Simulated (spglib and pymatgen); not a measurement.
Consider the following.

```cif
data_As12Co20Y4
_chemical_formula_sum 'Y4 Co20 As12'
_space_group_name_H-M_alt 'P 1'
_space_group_IT_number 1
_cell_length_a 12.06830
_cell_length_b 3.80694
_cell_length_c 10.57319
_cell_angle_alpha 90.000
_cell_angle_beta 90.000
_cell_angle_gamma 90.000
loop_
_space_group_symop_operation_xyz
  'x, y, z'
loop_
_atom_site_label
_atom_site_type_symbol
_atom_site_fract_x
_atom_site_fract_y
_atom_site_fract_z
_atom_site_occupancy
Y1 Y 0.29880 0.25000 0.91860 1
Y2 Y 0.70120 0.75000 0.08140 1
Y3 Y 0.20120 0.75000 0.41860 1
Y4 Y 0.79880 0.25000 0.58140 1
Co1 Co 0.30370 0.25000 0.61700 1
Co2 Co 0.69630 0.75000 0.38300 1
Co3 Co 0.19630 0.75000 0.11700 1
Co4 Co 0.80370 0.25000 0.88300 1
Co5 Co 0.00950 0.25000 0.79600 1
Co6 Co 0.99050 0.75000 0.20400 1
Co7 Co 0.49050 0.75000 0.29600 1
Co8 Co 0.50950 0.25000 0.70400 1
Co9 Co 0.32560 0.25000 0.21500 1
Co10 Co 0.67440 0.75000 0.78500 1
Co11 Co 0.17440 0.75000 0.71500 1
Co12 Co 0.82560 0.25000 0.28500 1
Co13 Co 0.06720 0.25000 0.02900 1
Co14 Co 0.93280 0.75000 0.97100 1
Co15 Co 0.43280 0.75000 0.52900 1
Co16 Co 0.56720 0.25000 0.47100 1
Co17 Co 0.01130 0.25000 0.40420 1
Co18 Co 0.98870 0.75000 0.59580 1
Co19 Co 0.48870 0.75000 0.90420 1
Co20 Co 0.51130 0.25000 0.09580 1
As1 As 0.38450 0.25000 0.41680 1
As2 As 0.61550 0.75000 0.58320 1
As3 As 0.11550 0.75000 0.91680 1
As4 As 0.88450 0.25000 0.08320 1
As5 As 0.10850 0.25000 0.60070 1
As6 As 0.89150 0.75000 0.39930 1
As7 As 0.39150 0.75000 0.10070 1
As8 As 0.60850 0.25000 0.89930 1
As9 As 0.13340 0.25000 0.22900 1
As10 As 0.86660 0.75000 0.77100 1
As11 As 0.36660 0.75000 0.72900 1
As12 As 0.63340 0.25000 0.27100 1
```

What is the symmetry of this crystal? Give space group, standard cell and sites.

Orthorhombic, point group mmm, Pearson symbol oP36; the primitive cell holds 36 atoms. Sites, in one of the equivalent choices of origin:

Space group Pnma (No. 62); a = 12.068 Å, b = 3.807 Å, c = 10.573 Å, α = β = γ = 90.00°

```json
[
 {"atom": "Y", "site": "4c", "symmetry": ".m.", "x": "0.2012", "y": "0.7500", "z": "0.4186"},
 {"atom": "Co", "site": "4c", "symmetry": ".m.", "x": "0.1963", "y": "0.7500", "z": "0.1170"},
 {"atom": "Co", "site": "4c", "symmetry": ".m.", "x": "0.0095", "y": "0.2500", "z": "0.7960"},
 {"atom": "Co", "site": "4c", "symmetry": ".m.", "x": "0.3256", "y": "0.2500", "z": "0.2150"},
 {"atom": "Co", "site": "4c", "symmetry": ".m.", "x": "0.0672", "y": "0.2500", "z": "0.0290"},
 {"atom": "Co", "site": "4c", "symmetry": ".m.", "x": "0.0113", "y": "0.2500", "z": "0.4042"},
 {"atom": "As", "site": "4c", "symmetry": ".m.", "x": "0.3845", "y": "0.2500", "z": "0.4168"},
 {"atom": "As", "site": "4c", "symmetry": ".m.", "x": "0.1085", "y": "0.2500", "z": "0.6007"},
 {"atom": "As", "site": "4c", "symmetry": ".m.", "x": "0.1334", "y": "0.2500", "z": "0.2290"}
]
```

The structure is the DFT-relaxed one (GGA, GGA+U or r2SCAN) of Materials Project entry mp-1207655. By spglib and pymatgen, symprec 0.01 Å.
